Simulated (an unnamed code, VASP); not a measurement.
## PbC: VASP beside the unnamed code

Wanted: the spread between two codes on one cell, functional and k mesh. The cell is generated by rule, not measured, and may not be a known phase. The cell is taken from a series of VASP runs on this material, whose earlier steps may have relaxed, scaled or displaced it; both programs get it as it stands.

Main program and level: unnamed code; plane waves, with VASP 6.6.1 beside it; band structure at HSE06.

The structure was built from a prototype and need not be the compound's stable phase.

## Step 1: Set-up

The structure is cubic, space group Pm-3m (No. 221). The conventional cell has a = 3.383 Å, b = 3.383 Å, c = 3.383 Å, α = 90.00°, β = 90.00°, γ = 90.00°. Nearest to Pb lie 8 C at 2.93 Å. Nearest to C lie 8 Pb at 2.93 Å. Farther neighbours are not listed.

As a file:

```cif
data_structure
_symmetry_space_group_name_H-M 'P 1'
_symmetry_Int_Tables_number 1
_cell_length_a 3.3827
_cell_length_b 3.3827
_cell_length_c 3.3827
_cell_angle_alpha 90.000
_cell_angle_beta 90.000
_cell_angle_gamma 90.000
_cell_volume 38.71
loop_
_atom_site_label
_atom_site_type_symbol
_atom_site_fract_x
_atom_site_fract_y
_atom_site_fract_z
_atom_site_occupancy
Pb1 Pb 0.00000 0.00000 0.00000 1
C2 C 0.50000 0.50000 0.50000 1
```

## Step 2: VASP: band structure, HSE06

A single point gives forces, pressure and levels at one fixed geometry, so differences don't come from the geometry; what else differs is listed under the comparison.

Lines of VASP's logs that name or quote its potential files are left out.

The run reads the wave functions of an earlier VASP run, which isn't shown here.

Input file INCAR:

```
SYSTEM = PbC
PREC = Accurate
ENCUT = 520
EDIFF = 1E-06
NELM = 100
ISMEAR = 0
SIGMA = 0.02
LREAL = .FALSE.
ALGO = Normal
LHFCALC = .TRUE.
AEXX = 0.25
GGA = PE
HFSCREEN = 0.2
LASPH = .TRUE.
NBANDS = 15
PRECFOCK = Fast
LORBIT = 11
LWAVE = .FALSE.
LCHARG = .FALSE.
KPAR = 4
ISIF = 2
```

Input file POSCAR:

```
PbC
1.0
    3.3827000000      0.0000000000      0.0000000000
    0.0000000000      3.3827000000      0.0000000000
    0.0000000000      0.0000000000      3.3827000000
Pb C
1 1
Direct
    0.0000000000      0.0000000000      0.0000000000
    0.5000000000      0.5000000000      0.5000000000
```

Input file KPOINTS:

```
Automatic mesh
0
Gamma
4 4 4
0 0 0
```

Input file KPOINTS_OPT:

```
Line mode
8
Line-mode
Reciprocal
  0.00000000   0.00000000   0.00000000 GAMMA
  0.00000000   0.50000000   0.00000000 X

  0.00000000   0.50000000   0.00000000 X
  0.50000000   0.50000000   0.00000000 M

  0.50000000   0.50000000   0.00000000 M
  0.00000000   0.00000000   0.00000000 GAMMA

  0.00000000   0.00000000   0.00000000 GAMMA
  0.50000000   0.50000000   0.50000000 R

  0.50000000   0.50000000   0.50000000 R
  0.00000000   0.50000000   0.00000000 X

  0.50000000   0.50000000   0.00000000 M
  0.50000000   0.50000000   0.50000000 R
```

The projector-augmented-wave data sets are Pb_d and C (PBE family, release 64).

The run is started by

```sh
> mpirun -np 4 vasp_std
```

Numbers of over 12 decimals in the logs are rounded to 6 here.

What it wrote:

```text
[banner, memory and clock lines left out]
running    4 mpi-ranks, on    1 nodes
 distrk:  each k-point on    1 cores,    4 groups
 distr:  one band on    1 cores,    1 groups

 POSCAR found type information on POSCAR PbC
 POSCAR found :  2 types and       2 ions
 LDA part: xc-table for (Slater+PW92), standard interpolation
 found WAVECAR, reading the header
 POSCAR, INCAR and KPOINTS ok, starting setup
 FFT: planning ... GRIDC
 FFT: planning ... GRID_SOFT
 FFT: planning ... GRID
 reading WAVECAR
 the WAVECAR file was read successfully
 initial charge from wavefunction
 entering main loop
       N       E                     dE             d eps       ncg     rms          rms(c)
DAV:   1    -0.949921342320E+01   -0.94992E+01   -0.54871E-01   342   0.846E+00    0.820E-01
DAV:   2    -0.948073060874E+01    0.18483E-01   -0.41691E-02   373   0.190E+00    0.328E-01
DAV:   3    -0.948324816074E+01   -0.25176E-02   -0.18577E-02   364   0.943E-01    0.327E-01
DAV:   4    -0.948350102224E+01   -0.25286E-03   -0.51350E-03   388   0.637E-01    0.226E-01
DAV:   5    -0.948158281116E+01    0.19182E-02   -0.71925E-03   420   0.478E-01    0.924E-02
DAV:   6    -0.948282624105E+01   -0.12434E-02   -0.64040E-04   314   0.239E-01    0.233E-01
DAV:   7    -0.948257091416E+01    0.25533E-03   -0.41946E-03   380   0.554E-01    0.165E-01
DAV:   8    -0.948174104963E+01    0.82986E-03   -0.46307E-03   403   0.400E-01    0.569E-02
DAV:   9    -0.948232268595E+01   -0.58164E-03   -0.29155E-04   328   0.166E-01    0.181E-01
DAV:  10    -0.948217745189E+01    0.14523E-03   -0.24537E-03   388   0.415E-01    0.230E-01
DAV:  11    -0.948080354652E+01    0.13739E-02   -0.55336E-03   396   0.467E-01    0.117E-01
DAV:  12    -0.948175800994E+01   -0.95446E-03   -0.15829E-03   400   0.201E-01    0.715E-02
DAV:  13    -0.948305196164E+01   -0.12940E-02   -0.82990E-04   406   0.108E-01    0.346E-02
DAV:  14    -0.948417498748E+01   -0.11230E-02   -0.10425E-03   409   0.616E-02    0.203E-02
[...]
DAV:  30    -0.948426175445E+01   -0.27457E-04   -0.96308E-08   213   0.200E-03    0.193E-03
DAV:  31    -0.948428940365E+01   -0.27649E-04   -0.36371E-08   213   0.158E-03    0.109E-03
DAV:  32    -0.948431326881E+01   -0.23865E-04   -0.52975E-08   213   0.115E-03    0.436E-04
DAV:  33    -0.948433155298E+01   -0.18284E-04   -0.67642E-08   213   0.803E-04    0.574E-05
DAV:  34    -0.948434391976E+01   -0.12367E-04   -0.63294E-08   213   0.513E-04    0.297E-04
DAV:  35    -0.948435102498E+01   -0.71052E-05   -0.46401E-08   213   0.354E-04    0.417E-04
DAV:  36    -0.948435399168E+01   -0.29667E-05   -0.27428E-08   213   0.284E-04    0.433E-04
DAV:  37    -0.948435405159E+01   -0.59911E-07   -0.13070E-08   192   0.250E-04
   1 F= -.94843541E+01 E0= -.94838696E+01  d E =-.968853E-03
 Start KPOINTS_OPT (optional k-point list driver)
k-point batch [1-10\48]
       N       E                     dE             ncg
DAV:   1     0.572762225139E+03   -0.22946E+04      300
DAV:   2    -0.103562182416E+04   -0.16084E+04      321
DAV:   3    -0.114127347231E+04   -0.10565E+03      356
DAV:   4    -0.114507592703E+04   -0.38025E+01      321
DAV:   5    -0.114519691384E+04   -0.12099E+00      401
DAV:   6    -0.114520235136E+04   -0.54375E-02      404
DAV:   7    -0.114520244353E+04   -0.92170E-04      402
DAV:   8    -0.114520244437E+04   -0.84085E-06      241
[...]
k-point batch [41-48\48]
       N       E                     dE             ncg
DAV:   1     0.129446989173E+04   -0.58550E+04      247
DAV:   2     0.183265247174E+03   -0.11112E+04      268
DAV:   3     0.114417287056E+03   -0.68848E+02      296
DAV:   4     0.112521082964E+03   -0.18962E+01      298
DAV:   5     0.112464372893E+03   -0.56710E-01      371
DAV:   6     0.112463503935E+03   -0.86896E-03      362
DAV:   7     0.112463494825E+03   -0.91104E-05      347
DAV:   8     0.112463494715E+03   -0.11007E-06      281
```

Hardware: 4 MPI ranks of Intel Xeon 6975P-C (Granite Rapids), shared host.

Parts of OUTCAR (step 2):

```text
ion  position               nearest neighbor table
   1  0.000  0.000  0.000-   2 2.93   2 2.93   2 2.93   2 2.93   2 2.93   2 2.93   2 2.93   2 2.93

  LATTYP: Found a simple cubic cell.
 ALAT       =     3.3827000000

 Subroutine GETGRP returns: Found 48 space group operations
 (whereof 48 operations were pure point group operations)

The static configuration has the point symmetry O_h .

 Found     10 irreducible k-points:

   k-points           NKPTS =     10   k-points in BZ     NKDIM =     64   number of bands    NBANDS=     15

   dimension x,y,z NGX =    28 NGY =   28 NGZ =   28
   dimension x,y,z NGXF=    56 NGYF=   56 NGZF=   56

   ENCUT  =  520.0 eV  38.22 Ry    6.18 a.u.   6.29  6.29  6.29*2*pi/ulx,y,z

   NELECT =      18.0000    total number of electrons

 k-points in reciprocal lattice and weights: Automatic mesh
   0.00000000  0.00000000  0.00000000       0.016
   0.25000000  0.00000000  0.00000000       0.094
   0.50000000  0.00000000  0.00000000       0.047
   0.25000000  0.25000000  0.00000000       0.188
   0.50000000  0.25000000  0.00000000       0.188
   0.50000000  0.50000000  0.00000000       0.047
   0.25000000  0.25000000  0.25000000       0.125
   0.50000000  0.25000000  0.25000000       0.188
   0.50000000  0.50000000  0.25000000       0.094
   0.50000000  0.50000000  0.50000000       0.016

  exchange ACFDT corr.  =         0.00000000  see jH, gK, PRB 81, 115126

 average (electrostatic) potential at core
       1 -85.0802       2 -46.0083

 E-fermi :   6.3275

 k-point     1 :       0.0000    0.0000    0.0000
  band No.  band energies     occupation
    ...
      6      -8.0095      2.00000
      7       0.7861      2.00000
      8       5.5780      2.00000
      9       5.6494      2.00000
     10       5.7840      2.00000
     11      14.3338      0.00000
     12      14.3339      0.00000
     13      15.2182      0.00000
     14      15.2338      0.00000
     15      15.2439      0.00000

 k-point     2 :       0.2500    0.0000    0.0000
  band No.  band energies     occupation
    ...
      5     -12.2006      2.00000
      6      -7.1537      2.00000
      7      -1.0689      2.00000
      8       5.9297      2.00000
      9       6.3214      1.33240
     10       6.4419      0.00000
     11      11.4082      0.00000
     12      14.0863      0.00000
     13      14.0992      0.00000
     14      14.8822      0.00000
    ...

 k-point     3 :       0.5000    0.0000    0.0000
  band No.  band energies     occupation
    ...
      3     -12.3267      2.00000
      4     -12.3185      2.00000
      5     -12.1954      2.00000
      6      -5.1751      2.00000
      7      -3.9469      2.00000
      8       7.2488      0.00000
      9       7.3442      0.00000
     10       7.6476      0.00000
     11       8.1025      0.00000
     12      12.6698      0.00000
    ...

  Total       -1.9898535     -1.9898535     -1.9898535     -0.0000000     -0.0000000      0.0000000
  in kB      -82.3647218    -82.3647218    -82.3647218     -0.0000000     -0.0000000      0.0000000
  external PRESSURE =     -82.3647218 kB  Pullay stress =       0.0000000 kB

  energy-cutoff  :      520.00
  volume of cell :       38.71
      direct lattice vectors                 reciprocal lattice vectors
     3.382700000  0.000000000  0.000000000     0.295621841  0.000000000  0.000000000
     0.000000000  3.382700000  0.000000000     0.000000000  0.295621841  0.000000000
     0.000000000  0.000000000  3.382700000     0.000000000  0.000000000  0.295621841

 POSITION                                       TOTAL-FORCE (eV/Angst)
 -----------------------------------------------------------------------------------
      0.00000      0.00000      0.00000         0.000000      0.000000      0.000000
      1.69135      1.69135      1.69135         0.000000      0.000000      0.000000
 -----------------------------------------------------------------------------------
    total drift:                                0.000000      0.000000      0.000000

  FREE ENERGIE OF THE ION-ELECTRON SYSTEM (eV)
  ---------------------------------------------------
  free  energy   TOTEN  =        -9.4843540516 eV

  energy  without entropy=       -9.4833851990  energy(sigma->0) =       -9.48386963

 total charge
# of ion       s       p       d       tot
------------------------------------------
    1        1.439   0.569   9.852  11.861
    2        1.010   1.036   0.000   2.046
--------------------------------------------------
tot          2.449   1.606   9.852  13.907

[... 3 further parts left out ...]
```

The run ends at a pressure of -8.24 GPa.

(Part 1 of 2 ends here.)

[Lines on the potential files, build, host, timing and source positions are cut from VASP's logs without a mark.]

[Logs are printed without paths, hosts, clocks, repeated set-up lines and the standing remarks that a program may print on its own settings, such as how far it seeks lower states.]

[Hosts, paths, dates, database ids (printed as entryN), source tags and the programs' standing remarks are cut or masked in the printed files.]
